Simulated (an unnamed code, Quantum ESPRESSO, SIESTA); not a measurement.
# Code comparison for CaPbF₆ (P1, 8 atoms in the cell)

Self-consistent single point.

```
CELL_PARAMETERS angstrom
      0.00000     4.31698     4.31698
      4.31698     0.00000     4.31698
      4.31698     4.31698     0.00000
ATOMIC_POSITIONS crystal
  Ca 0.49712 0.49737 0.50273
  Pb 0.00286 0.00394 0.99268
  F  0.76011 0.75670 0.24220
  F  0.23339 0.24173 0.76101
  F  0.23374 0.76014 0.76066
  F  0.76277 0.23862 0.24388
  F  0.76050 0.24299 0.75617
  F  0.24951 0.75851 0.24069
```

Shared settings, as the unnamed code writes them: kpoints.mp_grid.grid = 5 5 5; scf.occupations.method = fermi_dirac; scf.occupations.width = 0.0007 Ry. Potentials and cutoffs stand in the table.

```tsv
code	model	pressure (GPa)	largest force (eV/Å)	gap on the mesh (eV)	cutoff
SIESTA	GGA PBEsol, numerical atomic orbitals TZP, PseudoDojo PBEsol standard norm-conserving potentials (rewritten from UPF to PSML)	-0.76	1.857	3.066	grid 350 Ry
Quantum ESPRESSO	PBEsol, GBRV 1.5 ultrasoft (PBESOL) pseudopotentials	-0.91	1.556	3.474	40 Ry
unnamed code	PBEsol, PAW files made with PBE	-0.64	1.584	3.505	30.9 Ry
```

Size of the force on each atom (eV/Å): Sizes of forces hide their directions.

```json
[
 {"code": "SIESTA", "Ca1": "0.198", "Pb2": "1.857", "F3": "0.636", "F4": "0.671", "F5": "0.143", "F6": "0.493", "F7": "0.077", "F8": "1.030"},
 {"code": "Quantum ESPRESSO", "Ca1": "0.217", "Pb2": "1.556", "F3": "0.489", "F4": "0.609", "F5": "0.163", "F6": "0.347", "F7": "0.045", "F8": "0.742"},
 {"code": "unnamed code", "Ca1": "0.220", "Pb2": "1.584", "F3": "0.449", "F4": "0.673", "F5": "0.216", "F6": "0.302", "F7": "0.067", "F8": "0.702"}
]
```

Gaps are read on the mesh.

On the unnamed code's run: spin-orbit coupling is off.

The spread over the programs that give each value: pressure within 0.27 GPa; largest force within 0.301 eV/Å; gap on the mesh within 0.439 eV.

SIESTA uses small atom-centred bases, whose incompleteness enters pressures, forces and empty levels differently from a plane-wave cutoff. The unnamed code's pressure is given at a fixed set of plane waves, as the other plane-wave codes print theirs; with its correction for the finite basis it is -0.36 GPa (the shift of 0.28 GPa shows how far the cutoff is from converged). In the gap, SIESTA (by 0.424) lies more than 0.12 eV from the median of the plane-wave programs. In the force vectors, SIESTA (by 0.309) lies more than 0.08 eV/Å from the median of the plane-wave programs.

On the base mesh (3 3 3) the same programs gave: the unnamed code pressure -0.63 GPa, gap on the mesh 3.505 eV; Quantum ESPRESSO pressure -0.90 GPa, gap on the mesh 3.474 eV; SIESTA pressure -0.77 GPa, gap on the mesh 3.066 eV.

The starting cell comes from a database of computed structures (which also holds hypothetical and non-ambient phases and stackings), without a prior relaxation at this level. Its atoms were displaced at random from the sites of space group no. 225.

Left out of this page: CP2K (unsound by tests on forces, stress, charge or solver warnings).

Keys are those of the unnamed code.
